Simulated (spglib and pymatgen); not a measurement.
```cif
data_O8Se16Sm14V2
_chemical_formula_sum 'Sm14 V2 Se16 O8'
_space_group_name_H-M_alt 'Pbam'
_space_group_IT_number 55
_space_group_name_Hall '-P 2 2ab'
_cell_length_a 14.33389
_cell_length_b 15.74943
_cell_length_c 3.99022
_cell_angle_alpha 90.000
_cell_angle_beta 90.000
_cell_angle_gamma 90.000
loop_
_atom_site_label
_atom_site_type_symbol
_atom_site_symmetry_multiplicity
_atom_site_Wyckoff_symbol
_atom_site_fract_x
_atom_site_fract_y
_atom_site_fract_z
_atom_site_occupancy
Sm1 Sm 4 h 0.00750 0.18970 0.50000 1
Sm2 Sm 4 h 0.21960 0.33530 0.50000 1
Sm3 Sm 4 g 0.20950 0.11890 0.00000 1
Sm4 Sm 2 c 0.00000 0.50000 0.00000 1
V1 V 2 a 0.00000 0.00000 0.00000 1
Se1 Se 4 h 0.35450 0.02870 0.50000 1
Se2 Se 4 h 0.38020 0.46720 0.50000 1
Se3 Se 4 g 0.06990 0.32840 0.00000 1
Se4 Se 4 g 0.34410 0.26450 0.00000 1
O1 O 4 h 0.17280 0.18830 0.50000 1
O2 O 4 g 0.04570 0.11960 0.00000 1
```

Question: Decompose the zone-centre vibrations into irreducible representations and say which are IR or Raman active.

Answer: Point group mmm, 40 atoms in the primitive cell, 120 modes. Γ = 18Ag + 18B1g + 9B2g + 9B3g + 11Au + 11B1u + 22B2u + 22B3u. Acoustic: B1u + B2u + B3u. IR active: 10B1u + 21B2u + 21B3u. Raman active: 18Ag + 18B1g + 9B2g + 9B3g. Silent: 11Au. (Labels as in phonopy's character tables, standard setting.)

Coordinates from mp-557063 of the Materials Project (computed, not measured). Analysis: spglib and pymatgen, 0.01 Å.
